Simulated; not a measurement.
Checking a run of the unnamed code on HgSe (P4_2/mmc, 4 atoms in the cell). The aim is a self-consistent single point with DFT, PBE, plane waves, default PAW files.

Input as run:

Input for the unnamed code:
```yaml
# HgSe
crystal:
  lattice:
    - [4.104223, 0.000000, 0.000000]
    - [0.000000, 4.104223, 0.000000]
    - [0.000000, 0.000000, 7.226745]
  atoms:
    - { symbol: Hg, position: [0.000000, 0.500000, 0.000000] }
    - { symbol: Hg, position: [0.500000, 0.000000, 0.500000] }
    - { symbol: Se, position: [0.000000, 0.000000, 0.250000] }
    - { symbol: Se, position: [0.000000, 0.000000, 0.750000] }
basis:
  ecutwfc: 65.0
kpoints:
  mp_grid: { grid: [7, 7, 4] }
hamiltonian:
  xc: pbe
  pseudopotentials: { kind: paw }
scf:
  occupations: { method: gaussian, width: 0.05 }
output:
  forces: true
  eigenvalues: true
  stress: true
```

Output (repeated stretches shortened):

```
WARN basis.ecutwfc = 65 eV is below the records' recommended cutoff, and the density's cutoff is lower with it unless basis.ecutrho_ratio is high enough to …
WARN dft: RAYON_NUM_THREADS=1 ignored (pool sized by the plan → 1); use --threads N
Pseudopotentials: kind: paw
Pseudopotential: Hg, paw, valence charge 20
Pseudopotential: Se, paw, valence charge 16
Crystal: 4 atoms, lattice volume = 121.732 Å³
Basis set: ecut = 65 eV, 149 PW (Γ), exchange–correlation on 24×24×40 points (8 copies of the dense FFT grid, shifted against one another)
Bands: 44, of which v1, the nominal top of the filled ones, is band 36 counted from 1 (35 counted from 0)
Symmetry: 16 space group operations
Space group: P42/mmc (ITA 131), of the structure as read, at distance tolerance 5.0e-5 Å
k-points: 30 of 196
Initial density: superposition of atomic densities (neutral atoms: chi_scale 0, normalization atom), corrected by the library's trained network
Initial wavefunctions: pseudopotential atomic-orbital guess
Eigensolver: davidson
Functional: x = pbe(κ = 0.804, μ = 0.2195149727645171), c = pbe(β = 0.06672455060314922)
SCF iter   1: F=—  HF=-37211.558566 eV  |F-HF|=—  |Δ(HF+E_count)|=         —  Δρ=1.22e0  dr2=1.63e3  ethr=1.77e-3  ⟨swp⟩=1.0  Hψ=4349  notcnv=0
all-band conjugate gradients solve this SCF's bands
preconditioner: auto → LDOS
SCF iter   2: F=—  HF=-35837.482299 eV  |F-HF|=—  |Δ(HF+E_count)|=    1.37e3  Δρ=1.89e-1  dr2=7.09e1  ethr=1.77e-3  ⟨swp⟩=4.9  Hψ=5666  notcnv=0  defer=73
   [... lines left out ...]
SCF iter   8: F=—  HF=-35798.343548 eV  |F-HF|=—  |Δ(HF+E_count)|=   4.52e-2  Δρ=7.95e-5  dr2=5.16e-6  ethr=8.95e-9  ⟨swp⟩=3.0  Hψ=2982  notcnv=0  defer=74
SCF iter   9: F=—  HF=-35798.343549 eV  |F-HF|=—  |Δ(HF+E_count)|=   1.11e-6  Δρ=3.66e-5  dr2=1.06e-6  ethr=7.17e-9  ⟨swp⟩=1.0  Hψ=1246  notcnv=0  defer=74
SCF iter  10: F=-35798.343549 eV  HF=-35798.343549 eV  |F-HF|=5.45e-9  |Δ(HF+E_count)|=   4.48e-7  Δρ=6.86e-6  dr2=4.29e-8  ethr=1.39e-10  ⟨swp⟩=9.8  Hψ=5515  notcnv=0
SCF 1 converged in 10 iterations: F = -35798.343549 eV  dr2 = 4.29e-8
Free energy (F): -35798.343549 eV
Internal energy: -35798.339689 eV  (E = F + TS)
E sigma→0 (E₀):  -35798.341619 eV
Entropy (-TS):   -0.003860 eV (-0.965 meV/atom)
Fermi energy:    6.439433 eV
--- Forces (eV/Å), atoms counted from 1 ---
  atom   1  Hg     0.00000000    -0.00000000     0.00000000
   [... zero for the other atoms too ...]
--- Stress (GPa, compression-positive) ---
     -112.723511       0.000000       0.000000
        0.000000    -112.723511       0.000000
        0.000000       0.000000     179.543929
  P = ⅓ Tr σ = -15.3010 GPa (-153.010 kbar)
  The stress holds the Pulay correction. Without it, at fixed plane waves, as pw.x and ABINIT print it: P = -6352.2170 GPa
```

Is anything amiss in this input, and did it matter?

The run is not sound. The fault is a basis or grid far too coarse for these potentials. The error of an incomplete plane-wave basis or grid does not cancel at such settings. To fix it, restore the cutoff that the potentials need and check convergence. The run converged in 10 iterations without an error; against the sound input the free energy goes up by 692 eV/atom and the pressure goes from 2.07 to -15.30 GPa. At a fixed set of plane waves, without the program's Pulay estimate, the pressure is -6352.22 GPa against 2.04 GPa.

The sound input it was made from differs as follows (other fixes are possible):
```diff
-  ecutwfc: 65.0
+  ecutwfc: 420.0
```

With that input, the run converged in 6 iterations: free energy E − TS (on the zero of these files) -38564.9480 eV; Fermi level (on the code's own zero) 8.26 eV; pressure 2.07 GPa (DFT, PBE, plane waves, default PAW files).

On the sound input: the starting cell was generated: these elements placed on a structure prototype, without a prior relaxation; it need not be a known phase or ordering of this composition. Its lattice was rescaled by a random factor within 2.5 % of one. Spin-orbit coupling is off. The unnamed code's pressure includes its estimate of the finite-basis (Pulay) stress. The run gives no clean gap (levels at the Fermi energy touch, overlap or are partly filled at this smearing), which alone does not show that the compound is a metal.
